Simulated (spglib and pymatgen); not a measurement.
Film: HoCu4Au, F-43m (No. 216), a = b = c = 7.0324 Å, α = β = γ = 90.00°.

Substrate: SrTiO3, Pm-3m (No. 221), a = b = c = 3.9127 Å, α = β = γ = 90.00°; face (001).

How well do low-index faces of HoCu4Au match SrTiO3 (001)? Give a small common cell within about 3 % in length and 1 % in angle.

Several could match; the one computed here: lattice matching after Zur and McGill, cells up to 250 Å², about 3 % in length and 1 % in angle, strain as put on the film; geometry alone, chemistry at the interface ignored.

```csv
film face,film meshes,substrate meshes,area (Å²),side 1 (Å),side 2 (Å),angle (°),strain 1 (%),strain 2 (%)
(001),5,8,122.5,11.07,11.07,90.0,-0.5,-0.5
(110),none,–,–,–,–,–,–,–
(111),none,–,–,–,–,–,–,–
(211),none,–,–,–,–,–,–,–
```

SrTiO3: Structure: Materials Project mp-5229, relaxed with DFT.

Coordinates from mp-1024994 of the Materials Project (computed, not measured). Analysis: spglib and pymatgen, 0.01 Å.
